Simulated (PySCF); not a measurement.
Gas-phase reaction: SiCl₃ + 2 SiF₂ ⇌ 3 SiCl + 2 F₂

Method: PySCF energies plus ideal-gas RRHO corrections (1 bar). 'Table' is the NASA 1993 thermochemical table (part measured, part estimated). After a fit of one offset per element over all species, the range-separated, M06-2X, PBE0/def2-QZVP and CCSD(T)/def2-TZVPP enthalpies, where run, lie to one side of the table for SiCl₃ (+68 kJ/mol), SiF₂ (-43 kJ/mol), SiCl (-55 kJ/mol): a fault of the table's entry, another state or a shared error of the levels is possible; this was not checked at source. † marks an energy on the PBE0/def2-TZVP geometry and frequencies; other levels use their own. MP2 and CCSD(T) freeze the core. Open shells (unrestricted): SiCl₃ (multiplicity 2), SiCl (multiplicity 2, electronic degeneracy 4); the rest are closed-shell singlets. Spin-orbit splitting is ignored; it lowers the true energy and changes the entropy of SiCl. For this reaction the table lies outside the span of B3LYP, CCSD(T), M06-2X, MP2, PBE0, r2SCAN, ωB97M-V, ωB97X-V in their largest bases here; which side is off was not settled. MP2 isn't extrapolated to the basis-set limit; its ΔH°(298 K) is 1981.0 kJ in def2-SVP and 2096.7 kJ in def2-TZVPP. CCSD(T) isn't extrapolated to the basis-set limit; its ΔH°(298 K) is 1877.5 kJ in def2-SVP and 1991.8 kJ in def2-TZVPP. The harmonic model lacks anharmonicity and excited electronic states, which grow with temperature; levels with a mode under 35 cm⁻¹ are left out. The table's entry may be an old estimate for SiCl₃, SiF₂, SiCl (not checked at source).

```json
[
 {"level": "table", "ΔH°(298 K), kJ": "2161.1", "minus table": "-", "ΔG°(800 K), kJ": "1930.2"},
 {"level": "CCSD(T)/def2-TZVPP†", "ΔH°(298 K), kJ": "1991.8", "minus table": "-169.3", "ΔG°(800 K), kJ": "1763.8"},
 {"level": "MP2/def2-TZVPP†", "ΔH°(298 K), kJ": "2096.7", "minus table": "-64.4", "ΔG°(800 K), kJ": "1868.8"},
 {"level": "PBE/def2-TZVP†", "ΔH°(298 K), kJ": "1910.6", "minus table": "-250.5", "ΔG°(800 K), kJ": "1682.7"},
 {"level": "PBE0/def2-TZVP", "ΔH°(298 K), kJ": "1971.5", "minus table": "-189.6", "ΔG°(800 K), kJ": "1743.6"},
 {"level": "ωB97M-V/def2-TZVP†", "ΔH°(298 K), kJ": "2025.8", "minus table": "-135.3", "ΔG°(800 K), kJ": "1797.9"}
]
```
